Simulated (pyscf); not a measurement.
PySCF, gas phase, ωB97X-D3(BJ)/def2-SVP geometries.

### Question
For orthosilicic acid (HO–Si(OH)(OH)–OH) + ethanol (H₃C–CH₂–OH) → H₃C–CH₂–O–Si(OH)(OH)–OH + water (H₂O), a four-centre exchange (singlet surface; O–Si, H–O broken, O–Si, H–O formed), PBE/def2-TZVP gives ΔE‡ = 20.1 kcal/mol and ΔE = +1.8 kcal/mol (zero: the separated reactants). In which direction and how far do PBE0-D3(BJ)/def2-TZVP, M06-2X/def2-TZVP, ωB97M-D3(BJ)/def2-TZVP move these?

### Answer
PBE0-D3(BJ): ΔE‡ = 19.5 kcal/mol, ΔE = +0.3 kcal/mol; M06-2X: ΔE‡ = 20.2 kcal/mol, ΔE = +0.1 kcal/mol; ωB97M-D3(BJ): ΔE‡ = 21.0 kcal/mol, ΔE = +0.2 kcal/mol. PBE's barrier lies among them. Its reaction energy lies over all of them, by 1.5 to 1.7 kcal/mol. On the reactant side the descent ends in a bound adduct (not fully relaxed), 10.4 kcal/mol under the separated species and 30.9 kcal/mol under the saddle at ωB97X-D3(BJ)/def2-TZVP. On the product side the descent ends in a bound adduct (not fully relaxed), 8.2 kcal/mol under the separated species and 29.3 kcal/mol under the saddle at ωB97X-D3(BJ)/def2-TZVP. One saddle was located; it need not be the lowest between these sides.
